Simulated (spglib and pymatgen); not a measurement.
# Dy(PPt$_{4}$)$_{2}$: one structure

The cell below is in an arbitrary setting: basis, origin, orientation and order of atoms are not standard.

```cif
data_DyP2Pt8
_chemical_formula_sum 'Dy1 P2 Pt8'
_space_group_name_H-M_alt 'P 1'
_space_group_IT_number 1
_cell_length_a 9.38008
_cell_length_b 10.20239
_cell_length_c 6.28632
_cell_angle_alpha 49.225
_cell_angle_beta 125.016
_cell_angle_gamma 156.839
loop_
_space_group_symop_operation_xyz
  'x, y, z'
loop_
_atom_site_label
_atom_site_type_symbol
_atom_site_fract_x
_atom_site_fract_y
_atom_site_fract_z
_atom_site_occupancy
Dy1 Dy 0.10302 0.13845 0.58249 1
P1 P 0.87071 0.69632 0.46675 1
P2 P 0.33533 0.58058 0.69823 1
Pt1 Pt 0.73858 0.85776 0.14387 1
Pt2 Pt 0.46746 0.41914 0.02111 1
Pt3 Pt 0.43508 0.81566 0.22807 1
Pt4 Pt 0.11648 0.80481 0.24977 1
Pt5 Pt 0.75737 0.16187 0.53565 1
Pt6 Pt 0.08956 0.47209 0.91521 1
Pt7 Pt 0.44867 0.11503 0.62933 1
Pt8 Pt 0.77096 0.46124 0.93691 1
```

Problem. Determine the space group and list the independent atoms.

Solution. Monoclinic, point group 2/m, Pearson symbol mS22; the primitive cell holds 11 atoms. Sites, in one of the equivalent choices of origin:

Space group C2/m (No. 12); a = 11.9151 Å, b = 4.0128 Å, c = 9.3801 Å, α = 90.00°, β = 127.26°, γ = 90.00°

```csv
atom,site,symmetry,x,y,z
Dy,2d,2/m,0.0000,0.5000,0.5000
P,4i,m,0.0579,0.0000,0.2902
Pt,4i,m,0.2193,0.0000,0.5837
Pt,4i,m,0.3228,0.5000,0.1548
Pt,4i,m,0.1664,0.0000,0.1529
Pt,4i,m,0.4766,0.0000,0.1309
```

Coordinates from mp-568782 of the Materials Project (computed, not measured). By spglib and pymatgen, symprec 0.01 Å.
